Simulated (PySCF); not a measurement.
A homologous series of growing length: n-germane fluoro/fluoro. All species are isolated molecules in the gas phase. One relaxed conformer stands for each flexible species; it need not be the lowest. Strings in code marks are SMILES.

The vertical ionisation energy (Delta-SCF) from two functionals at the same geometries (PBE-D3(BJ)/def2-SVP), both in PySCF: PBE-D3(BJ)/def2-TZVP and PBE0-D3(BJ)/def2-TZVP. Delta-SCF ions had no search for a lower state. 

```json
[
 {"species": "n = 3 (`[GeH2]([F])[GeH2][GeH2][F]` (F–Ge–Ge–Ge torsion 178°, Ge–Ge–Ge–F torsion 178°))", "PBE0-D3(BJ)/def2-TZVP (eV)": "10.08"},
 {"species": "n = 4 (`[F][GeH2][GeH2][GeH2][GeH2][F]`)", "PBE0-D3(BJ)/def2-TZVP (eV)": "9.54"},
 {"species": "n = 6 (`[GeH2]([GeH2][GeH2][GeH2][GeH2][GeH2][F])[F]`)", "PBE0-D3(BJ)/def2-TZVP (eV)": "8.86"},
 {"species": "n = 7 (`[F][GeH2][GeH2][GeH2][GeH2][GeH2][GeH2][GeH2][F]`)", "PBE0-D3(BJ)/def2-TZVP (eV)": "8.63"}
]
```

**Question.** What does PBE-D3(BJ)/def2-TZVP give for each?

**Answer.** 
- n = 3 (`[GeH2]([F])[GeH2][GeH2][F]` (F–Ge–Ge–Ge torsion 178°, Ge–Ge–Ge–F torsion 178°)): 9.68
- n = 4 (`[F][GeH2][GeH2][GeH2][GeH2][F]`): 9.15
- n = 6 (`[GeH2]([GeH2][GeH2][GeH2][GeH2][GeH2][F])[F]`): 8.46
- n = 7 (`[F][GeH2][GeH2][GeH2][GeH2][GeH2][GeH2][GeH2][F]`): 8.21
Over these rows, drawn at random from the members with no instability flagged (it was tested for open shells, ions and some series alone), PBE minus PBE0-D3(BJ): mean -0.40 eV, from -0.41 eV to -0.39 eV.
